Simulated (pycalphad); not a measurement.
Source of the numbers: pycalphad with the COST 507 light-alloy database (1999); pressure 1 atm. The database dates from 1999; later assessments differ in places, in temperatures and in the compounds included. Amounts are mole fractions of atoms.

### Question
Give the equilibrium state of Sn-22.05Zn (at.%) at 37 °C.

### Answer
BCT_A5, fraction 0.781, with 0.16 Zn at.%; HCP_ZN, fraction 0.219, with >99.99 Zn at.%.

### Question
Give the equilibrium state of Sn-22.05Zn (at.%) at 207 °C.

### Answer
```
T = 480.00 K, P = 101325 Pa, N = 1 mol of atoms
G = -24995 J/mol, H = 12927 J/mol, S = 79.00 J/(mol K)  (SER reference)
chemical potentials (J/mol): Sn -26070, Zn -21194
phase             fraction      x(Sn)      x(Zn)
LIQUID              0.9155     0.8514     0.1486
HCP_ZN              0.0845   0.000538     0.9995
```

HCP_ZN is hcp (Zn); BCT_A5 is bct (Sn).
